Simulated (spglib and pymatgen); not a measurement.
This cell was written in a non-standard basis with a shifted origin.

```
ScSi3Ni2
1.0
  -21.75639     6.54105    -7.09276
   -1.52032    -1.91923     2.89348
   11.74999    -0.76185     3.18578
Ni Sc Si
4 2 6
Direct
  0.15375   0.68194   0.89682
  0.30398   0.18194   0.89682
  0.50352   0.18194   0.89682
  0.65375   0.68194   0.89682
  0.05333   0.18194   0.89682
  0.75417   0.18194   0.89682
  0.35405   0.68194   0.89682
  0.59769   0.18194   0.89682
  0.45345   0.68194   0.89682
  0.85405   0.68194   0.89682
  0.95345   0.68194   0.89682
  0.20981   0.18194   0.89682
```

Find the space group, the conventional cell and the occupied Wyckoff positions.

Tetragonal, point group 4/mmm, Pearson symbol tI24; the primitive cell holds 12 atoms. Sites, in one of the equivalent choices of origin:

Space group I4/mmm (No. 139); a = b = 3.7904 Å, c = 23.7998 Å, α = β = γ = 90.00°

```tsv
atom	site	symmetry	x	y	z
Sc	4e	4mm	0.0000	0.0000	0.1496
Si	8g	2mm.	0.0000	0.5000	0.0497
Si	4e	4mm	0.0000	0.0000	0.3061
Ni	4d	-4m2	0.0000	0.5000	0.2500
Ni	4e	4mm	0.0000	0.0000	0.4002
```

Structure: Materials Project mp-15605, relaxed with DFT. Worked out with spglib and pymatgen to 0.01 Å.
